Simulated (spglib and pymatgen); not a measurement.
**HoAs in Fm-3m**

Space group Fm-3m (No. 225); a = b = c = 5.779 Å, α = β = γ = 90.00°

```json
[
 {"atom": "Ho", "site": "4b", "symmetry": "m-3m", "x": "0.5000", "y": "0.5000", "z": "0.5000"},
 {"atom": "As", "site": "4a", "symmetry": "m-3m", "x": "0.0000", "y": "0.0000", "z": "0.0000"}
]
```

Task: Decompose the zone-centre vibrations into irreducible representations and say which are IR or Raman active.

Result: Point group m-3m, 2 atoms in the primitive cell, 6 modes. Γ = 2T1u. Acoustic: T1u. IR active: T1u. Raman active: none. Silent: none. (Labels as in phonopy's character tables, standard setting.)

Task: Can this crystal be polar, piezoelectric or chiral, and how many independent tensor components has it?

Result: 
- Point group = m-3m
- Centre of inversion = yes
- Chiral (Sohncke) group = no
- Spontaneous polarisation = forbidden
- Dielectric tensor = 1 independent; non-zero ε11, ε22, ε33
- Piezoelectric tensor = all zero
- Elastic tensor = 3 independent; non-zero C11, C12, C13, C22, C23, C33, C44, C55, C66

(Cartesian frame: a along x, b in the xy plane; Voigt indices.)

Structure: Materials Project mp-295, relaxed with DFT. (spglib and pymatgen; tolerance 0.01 Å.)
